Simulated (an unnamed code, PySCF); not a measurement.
System: BiCl2 (charge -1, singlet). 
Structure (B3LYP-D3(BJ)/def2-TZVP (unnamed code) minimum search):
```xyz
3

Bi     0.1892     0.1171    -0.4217
Cl     0.6190    -1.9664     1.0475
Cl    -1.5426     1.3945     1.0113
```
Charge -1, spin multiplicity 1.

Total electronic energies in hartree. Valence correlation only, unless marked. Spin-orbit coupling is left out. Frozen are the shells of the preceding noble gas and the d and f shells that filled before the atom's block. Past Kr the def2 sets carry scalar-relativistic core potentials. CBS(X,Y): correlation extrapolated as X^-3; Hartree-Fock from the larger set. [CCSD(T)-MP2]/basis is that difference in the basis named.

The Hartree-Fock reference is unstable (checked in the largest basis), which strains HF and MP2. 

```
level                                                                 program  energy (Eh)
-------------------------------------------------------------  --------------  -----------
HF/def2-TZVPPD                                                        unnamed  -1132.71455
RI-HF/def2-TZVPPD                                                     unnamed  -1132.71445
BLYP-D4/def2-TZVPD                                            unnamed + dftd4  -1135.19113
revPBE-D3(BJ)/def2-TZVPD                                      unnamed + dftd3  -1135.12630
revPBE-D4/def2-TZVPD                                          unnamed + dftd4  -1135.12760
r2SCAN-D4/def2-TZVPD                                          unnamed + dftd4  -1135.24982
B97M-V/def2-TZVPD                                                     unnamed  -1134.96553
B3LYP-D4/def2-TZVPD                                           unnamed + dftd4  -1135.32614
PBE0/def2-TZVPD                                                       unnamed  -1134.90904
PBE0/def2-TZVPD                                                         PySCF  -1134.90906
TPSSh-D4/def2-TZVPD                                             PySCF + dftd4  -1135.17990
r2SCAN0-D4/def2-TZVPD                                         unnamed + dftd4  -1135.18381
r2SCAN0/def2-TZVPD                                                    unnamed  -1135.18277
PW6B95-D3(BJ)/def2-TZVPD                                        PySCF + dftd3  -1136.02596
LC-wPBE-D4/def2-TZVPD                                         unnamed + dftd4  -1134.99062
B2GP-PLYP-D3(BJ)/def2-TZVPD                                   unnamed + dftd3  -1134.44587
B2PLYP-D3(BJ)/def2-TZVPD                                      unnamed + dftd3  -1134.62790
MP2/def2-SVP                                                          unnamed  -1132.70907
MP2/def2-TZVPP                                                        unnamed  -1133.19091
RI-MP2/def2-TZVPP                                                     unnamed  -1133.19077
SCS-MP2/def2-TZVPPD                                                   unnamed  -1133.19344
RI-MP2/CBS(def2-TZVPPD,def2-QZVPPD)+[CCSD(T)-MP2]/def2-SVPD           unnamed   -1133.3561
RI-MP2/CBS(def2-TZVPPD,def2-QZVPPD)+[CCSD(T)-MP2]/def2-TZVPPD         unnamed   -1133.3756
```

Totals of different functionals don't rank their quality; only differences between species are comparable.
